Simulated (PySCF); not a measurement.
Gas-phase reaction: C4H10 (isobutane) → 2 CH3 + C2H4

Computed with PySCF (xtb for GFN2) and rigid-rotor harmonic-oscillator thermochemistry at 1 bar. Table values come from the NASA 1993 polynomials. † marks an energy on the PBE0/def2-TZVP geometry and frequencies; other levels use their own. MP2 freezes the core. Open shells (unrestricted): CH3 (multiplicity 2); the rest are closed-shell singlets. GFN2 has no spin-polarisation term. B3LYP is the form with VWN-RPA correlation. MP2 isn't extrapolated to the basis-set limit.

Levels: a) GFN2-xTB; b) ωB97M-V/def2-TZVP†; c) MP2/def2-SVP†; d) B3LYP/def2-TZVP†; e) HF/def2-TZVP†.

Task: Order the levels by the distance of their ΔH°(298 K) from the table for this reaction, closest first.

Result: b (+6 kJ), c (+27 kJ), d (-50 kJ), e (-165 kJ), a (+184 kJ)

The table gives 481 kJ. The order holds for this reaction alone, and for the 1993 entries, some of which have been revised since.
